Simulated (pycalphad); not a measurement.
An equivalent pycalphad script:

```python
from pycalphad import Database, equilibrium, calculate, variables as v
import numpy as np
db = Database('COST507.tdb')
comps = ['ZN', 'SN', 'VA']
phases = ['BCT_A5', 'HCP_ZN', 'LIQUID']
eq = equilibrium(db, comps, phases, {v.X('SN'): 0.1857, v.T: np.arange(900, 299, -20), v.P: 101325, v.N: 1}, output=['HM', 'SM'])
```

Source of the numbers: pycalphad with the COST 507 light-alloy database (1999); pressure 1 atm. The data set is of 1999 and partly superseded. Phase fractions are per mole of atoms.

Results at three of the temperatures:

```
T = 900.00 K, P = 101325 Pa, N = 1 mol of atoms
G = -55212 J/mol, H = 26899 J/mol, S = 91.23 J/(mol K)  (SER reference)
chemical potentials (J/mol): Zn -51354, Sn -72129
phase             fraction      x(Zn)      x(Sn)
LIQUID              1.0000     0.8143     0.1857
```

```
T = 720.00 K, P = 101325 Pa, N = 1 mol of atoms
G = -39361 J/mol, H = 21586 J/mol, S = 84.65 J/(mol K)  (SER reference)
chemical potentials (J/mol): Zn -36575, Sn -51576
phase             fraction      x(Zn)      x(Sn)
LIQUID              1.0000     0.8143     0.1857
```

```
T = 440.00 K, P = 101325 Pa, N = 1 mol of atoms
G = -19870 J/mol, H = 3765 J/mol, S = 53.71 J/(mol K)  (SER reference)
chemical potentials (J/mol): Zn -19075, Sn -23352
phase             fraction      x(Zn)      x(Sn)
HCP_ZN              0.8136     0.9998   0.000239
BCT_A5              0.1864     0.0049     0.9951
```

Changes of the phase set, refined by bisection:

| T (K) | phases above | phases below |
|---|---|---|
| 646.7 | liquid | hcp (Zn) + liquid |
| 471.7 | hcp (Zn) + liquid | bct (Sn) + hcp (Zn) |

HCP_ZN is hcp (Zn); BCT_A5 is bct (Sn).
